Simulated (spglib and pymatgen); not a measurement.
LaY$_{3}$(MnSi)$_{4}$: a form to analyse

An unreduced description of a crystal follows.

```
CELL_PARAMETERS angstrom
     -0.41052    -3.36627   -14.74666
      3.71975     1.29389    -0.39891
      0.92030    -6.64521   -12.97261
ATOMIC_POSITIONS crystal
  La 0.34160 0.92883 0.23449
  Mn 0.34160 0.42883 0.57169
  Mn 0.84160 0.92883 0.07169
  Mn 0.84160 0.92883 0.55909
  Mn 0.34160 0.42883 0.05909
  Si 0.84160 0.42883 0.16979
  Si 0.34160 0.92883 0.96179
  Si 0.84160 0.42883 0.65319
  Si 0.34160 0.92883 0.47509
  Y  0.84160 0.42883 0.40009
  Y  0.34160 0.92883 0.73219
  Y  0.84160 0.42883 0.91449
```

Problem. Find the space group, the conventional cell and the occupied Wyckoff positions.

Solution. Tetragonal, point group 4mm, Pearson symbol tP12; the primitive cell holds 12 atoms. Sites, in one of the equivalent choices of origin:

Space group P4mm (No. 99); a = b = 3.959 Å, c = 14.605 Å, α = β = γ = 90.00°

| atom | site | symmetry | x | y | z |
|---|---|---|---|---|---|
| La | 1b | 4mm | 0.5000 | 0.5000 | 0.1676 |
| Y | 1b | 4mm | 0.5000 | 0.5000 | 0.6653 |
| Y | 1a | 4mm | 0.0000 | 0.0000 | 0.3476 |
| Y | 1a | 4mm | 0.0000 | 0.0000 | 0.8332 |
| Mn | 2c | 2mm. | 0.0000 | 0.5000 | 0.9922 |
| Mn | 2c | 2mm. | 0.0000 | 0.5000 | 0.5048 |
| Si | 1b | 4mm | 0.5000 | 0.5000 | 0.4082 |
| Si | 1b | 4mm | 0.5000 | 0.5000 | 0.8949 |
| Si | 1a | 4mm | 0.0000 | 0.0000 | 0.0863 |
| Si | 1a | 4mm | 0.0000 | 0.0000 | 0.6029 |

Coordinates from mp-1222977 of the Materials Project (computed, not measured). (spglib and pymatgen; tolerance 0.01 Å.)
